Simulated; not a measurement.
Input and output of a self-consistent single point for TiOF2 (P4_2/mmc, 8 atoms in the cell) (unnamed code)

Computed with PBE0, default PAW files made with PBE (plane waves; the unnamed code).

This input was run:

Input for the unnamed code:
```yaml
# TiOF2
crystal:
  lattice:
    - [3.74610800, 0.00000000, 0.00000000]
    - [0.00000000, 3.74610800, 0.00000000]
    - [0.00000000, 0.00000000, 7.77197900]
  atoms:
    - { symbol: Ti, position: [0.00000000, 0.00000000, 0.00000000] }
    - { symbol: Ti, position: [0.00000000, 0.00000000, 0.50000000] }
    - { symbol: O, position: [0.50000000, 0.00000000, 0.00000000] }
    - { symbol: O, position: [0.00000000, 0.50000000, 0.50000000] }
    - { symbol: F, position: [0.50000000, 0.00000000, 0.50000000] }
    - { symbol: F, position: [0.00000000, 0.50000000, 0.00000000] }
    - { symbol: F, position: [0.00000000, 0.00000000, 0.25000000] }
    - { symbol: F, position: [0.00000000, 0.00000000, 0.75000000] }
basis:
  ecutwfc: 420.0
kpoints:
  mp_grid: { grid: [4, 4, 2] }
hamiltonian:
  xc: pbe0
  pseudopotentials: { kind: paw }
scf:
  occupations: { method: fixed }
output:
  forces: true
  eigenvalues: true
  stress: true
```

The program printed (abridged):

```
WARN output.stress: scf.convergence.dr2_threshold = 1e-7 eV (the SCF's general default) is looser than the 8e-10 eV advised for a printed stress (1e-10 eV for …
WARN output.stress: scf.exx.energy_threshold = 1e-6 eV is looser than the 8e-8 eV advised for a stress under a hybrid functional (1e-8 eV for each atom of the …
WARN dft: RAYON_NUM_THREADS=1 ignored (pool sized by the plan → 1); use --threads N
Pseudopotentials: kind: paw
Pseudopotential: Ti, paw, valence charge 12
Pseudopotential: O, paw, valence charge 6
Pseudopotential: F, paw, valence charge 7
davidson cushion auto → on  (no smearing: the cushion is to keep the highest requested band from converging to the state above it …
Crystal: 8 atoms, lattice volume = 109.067 Å³
Basis set: ecut = 420 eV, 2121 PW (Γ), exchange–correlation on 54×54×108 points (8 copies of the dense FFT grid, shifted against one another)
Bands: 40, of which v1, the nominal top of the filled ones, is band 32 counted from 1 (31 counted from 0)
Symmetry: 16 space group operations
Space group: P42/mmc (ITA 131), of the structure as read, at distance tolerance 4.8e-5 Å
k-points: 12 of 32
PAW frozen core: Ti, regenerated for the run's functional, and the local potential with it
PAW frozen core: O, regenerated for the run's functional, and the local potential with it
PAW frozen core: F, regenerated for the run's functional, and the local potential with it
Initial density: superposition of atomic densities (neutral atoms: chi_scale 0, normalization atom), corrected by the library's trained network
Initial wavefunctions: pseudopotential atomic-orbital guess
Eigensolver: davidson
Functional: x = pbe(κ = 0.804, μ = 0.2195149727645171), c = pbe(β = 0.06672455060314922), warm-up for x = 0.75 pbe(κ = 0.804, μ = 0.2195149727645171) + 0.25 exact, c = pbe(β = 0.06672455060314922)
   [... inner SCF lines left out ...]
SCF 1 stopped early in 4 iterations: F = -9376.841475 eV  dr2 = 4.20e-4
Functional: x = 0.75 pbe(κ = 0.804, μ = 0.2195149727645171) + 0.25 exact, c = pbe(β = 0.06672455060314922)
Exchange kernel: α = 0.2500, full range, Wigner–Seitz truncation, v(0) = 7884.4974 eV·Å³, q-mesh 4×4×2, nearest image of the exchange supercell L = 14.98 Å, …
SCF 2 stopped early in 7 iterations: F = -9376.025306 eV  dr2 = 2.05e-5
hybrid outer 1: dexx = +7.147e-2 eV, tail = 1.91e-4 eV
Exchange kernel: α = 0.2500, full range, Wigner–Seitz truncation, v(0) = 7884.4974 eV·Å³, q-mesh 4×4×2, nearest image of the exchange supercell L = 14.98 Å, …
SCF 3 converged in 6 iterations: F = -9376.024630 eV  dr2 = 8.71e-9
hybrid outer 2: dexx = +5.327e-6 eV, tail = 1.20e-7 eV, Δε = 3.40e-3 eV (about 9.25e-5 eV left of the loop's levels)
Exchange kernel: α = 0.2500, full range, Wigner–Seitz truncation, v(0) = 7884.4974 eV·Å³, q-mesh 4×4×2, nearest image of the exchange supercell L = 14.98 Å, …
SCF 4 converged in 2 iterations: F = -9376.024630 eV  dr2 = 1.74e-9
hybrid outer 3: dexx = +6.432e-9 eV, tail = 4.11e-9 eV, Δε = 2.17e-4 eV (about 4.67e-5 eV left of the loop's levels), ΔF = 1.73e-18 eV/Å (tail 3.72e-4)
hybrid SCF converged: 3 outer / 15 inner (+4 warm-up), last move |dexx| = 6.43e-9 eV, tail = 4.11e-9 eV
Stability not checked (fock_operator)
Free energy (F): -9376.024630 eV
Frozen-core exchange: fock
Harris-Foulkes:  -9376.024630 eV  (|F-HF|=4.89e-10)
Internal energy: -9376.024630 eV  (E = F + TS)
E sigma→0 (E₀):  -9376.024630 eV
Fermi energy:    1.967316 eV
--- Per-component energies (eV) ---
  E_band       = -963.749878
  E_kinetic    = 1726.324243
  E_local      = -6320.321273  (includes V_loc(G=0)·N_el)
  E_nonlocal   = 380.607842
  E_hartree    = 2466.103321
  E_xc         = -511.735784
  E_vxc        = -650.295335  (∫ρ·V_xc dr)
  E_exx        = -251.022415  (= α·E_x^exact, valence–valence)
  E_paw        = -3105.907353  (= ΣΔE_a)
  E_vpaw       = -530.239210  (= ΣTr[D̂ρ^β])
  E_aug_tail   = 0.013250  (compensation charges beyond the density's cutoff)
  E_ewald      = -3759.586305
  E_core_change = -0.500153  (= ΣΔE_core)
  E_smearing   = -0.000000  (= −TS)
  E_closure    = -0.000005  (closes the sum)
  Σ components = -9376.024630   (vs F -9376.024630, Δ=0.00e0)
--- Forces (eV/Å), atoms counted from 1 ---
  atom   1  Ti     0.00000000     0.00000000     0.00000000
   [... zero for the other atoms too ...]
  max |Σ_I F_I| component: 6.78e-29 eV/Å
--- Stress (GPa, compression-positive) ---
        0.508775       0.000000       0.000000
        0.000000       0.508775       0.000000
        0.000000       0.000000       1.153953
  P = ⅓ Tr σ = 0.7238 GPa (7.238 kbar)
  The stress holds the Pulay correction. Without it, at fixed plane waves, as pw.x and ABINIT print it: P = 0.3560 GPa
--- Band table (eV; the first three rows and the last of 12) ---
  k-point 0: bands = ["-59.3331", "-59.3311", "-34.1288", "-34.0858", "-34.0858", "-33.9803", "-33.6954", "-33.6954", "-23.7139", "-23.6770", "-22.9878", "-22.4268", "-15.5825", "-15.5753", "-5.1025", "-3.6607", "-3.6133", "-3.6133", "-2.9415", [...]
  k-point 1: bands = ["-59.3321", "-59.3321", "-34.0858", "-34.0858", "-34.0553", "-34.0553", "-33.6954", "-33.6954", "-23.6907", "-23.6907", "-22.7173", "-22.7173", "-15.5784", "-15.5784", "-4.3145", "-4.3145", "-3.6190", "-3.6190", "-2.9397", [...]
  k-point 2: bands = ["-59.3316", "-59.3294", "-34.2118", "-34.1249", "-34.0814", "-33.9765", "-33.7462", "-33.6926", "-23.6877", "-23.2677", "-22.9752", "-22.4202", "-15.5663", "-15.0862", "-5.0945", "-4.7941", "-3.8245", "-3.5667", "-3.4465", [...]
  k-point 11: bands = ["-59.3259", "-59.3259", "-34.3243", "-34.3243", "-34.0405", "-34.0405", "-33.7914", "-33.7914", "-22.7804", "-22.7804", "-22.7040", "-22.7040", "-14.4746", "-14.4746", "-5.8888", "-5.8888", "-4.1205", "-4.1205", "-4.0050", [...]
```

The run converged, with 19 iterations in all over 4 SCF loops.

The starting cell comes from a database of computed structures (which also holds hypothetical and non-ambient phases and stackings), without a prior relaxation at this level. Its lattice was rescaled by a random factor within 2.5 % of one. The unnamed code's pressure includes its estimate of the finite-basis (Pulay) stress.

Cost on one core of a shared machine: roughly 40 s.
